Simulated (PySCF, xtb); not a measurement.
FH2SbTe2, SMILES [F][Sb]([TeH])[TeH].

GFN2-xTB run with xtb at its own geometry gives an orbital gap of 3.60 eV and a dipole moment of 3.84 D.

Geometry optimised at B3LYP-D3(BJ)/def2-SVP. The def2 effective core potentials stand for the cores of Sb, Te; spin–orbit coupling is left out.

Problem. What does HF/def2-TZVP run with PySCF give? (The exact figures need the calculation; the answer reports its results.)

Solution. gap 9.61 eV (levels -8.88 and 0.73 eV), dipole 2.68 D.
